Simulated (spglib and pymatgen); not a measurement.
Film: NiSbS, P2₁3 (No. 198), a = b = c = 5.9287 Å, α = β = γ = 90.00°.

Substrate: Ge, Fd-3m, origin choice 1 (No. 227), a = b = c = 5.6749 Å, α = β = γ = 90.00°; face (110).

Problem. How well do low-index faces of NiSbS match Ge (110)? Give a small common cell within about 3 % in length and 1 % in angle.

Solution. Several could match; the one computed here: lattice matching after Zur and McGill, cells up to 250 Å², about 3 % in length and 1 % in angle, strain as put on the film; geometry alone, chemistry at the interface ignored.

```tsv
film face	film meshes	substrate meshes	area (Å²)	side 1 (Å)	side 2 (Å)	angle (°)	strain 1 (%)	strain 2 (%)
(001)	none	–	–	–	–	–	–	–
(110)	4	9	204.9	12.04	17.02	90.0	+1.5	+1.5
(111)	none	–	–	–	–	–	–	–
(211)	none	–	–	–	–	–	–	–
```

Ge: Structure: Materials Project mp-32, relaxed with DFT.

The structure is the DFT-relaxed one (GGA, GGA+U or r2SCAN) of Materials Project entry mp-3679. Analysis: spglib and pymatgen, 0.01 Å.
